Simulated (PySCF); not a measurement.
PySCF input for Ga(H)(Me)(vinyl) (C3H7Ga), SMILES C=[CH][GaH][CH3], PBE/pcSseg-1. Geometry optimised at r2SCAN-D4/def2-SVP. The structure was generated by enumeration; whether it is a known compound was not checked. Other conformers were not sampled.

```python
import numpy as np
from pyscf import gto, scf, dft
from pyscf.prop.nmr import rks as nmr

mol = gto.M(
    atom='''
    Ga   -0.30442167   -0.33718621    0.00000000
    H    -1.87077176   -0.19952973   -0.00000001
    C     0.55943018   -2.09985788   -0.00000000
    H     0.24080482   -2.67944516    0.88282639
    H     0.24080483   -2.67944515   -0.88282639
    H     1.65829510   -2.04285425   -0.00000000
    C     0.69329420    1.34218979   -0.00000000
    C     0.05324183    2.52616387   -0.00000000
    H     1.79338537    1.36565637    0.00000001
    H     0.58227460    3.48979686    0.00000001
    H    -1.04351846    2.58761881   -0.00000001
    ''',
    basis='pcSseg-1',
    charge=0,
    spin=0,
    max_memory=1600,
    verbose=3,
)
mf = dft.RKS(mol, xc='pbe')
mf.grids.level = 3
mf.conv_tol = 1e-10
mf.max_cycle = 100
mf.kernel()
n = nmr.NMR(mf)
n.verbose = 2
n.max_cycle_cphf = 60
sigma = n.kernel()
print('atom   isotropic/ppm   span/ppm')
for i, s in enumerate(sigma):
    w = np.linalg.eigvalsh((s + s.T) / 2)
    print(f'{mol.atom_symbol(i):2s}{i + 1:3d} {w.mean():14.3f} {w[2] - w[0]:11.3f}')
```

It prints:

```
converged SCF energy = -2042.67859245073
atom   isotropic/ppm   span/ppm
Ga  1       1011.446     458.673
H   2         25.084      13.920
C   3        179.858      32.621
H   4         30.928      11.032
H   5         30.928      11.032
H   6         30.597      11.257
C   7         22.080     265.283
C   8         28.447     237.718
H   9         23.981       7.267
H  10         24.151       5.604
H  11         24.681       8.030
```

Self-consistency was reached.

Cost: roughly 18 core-seconds.
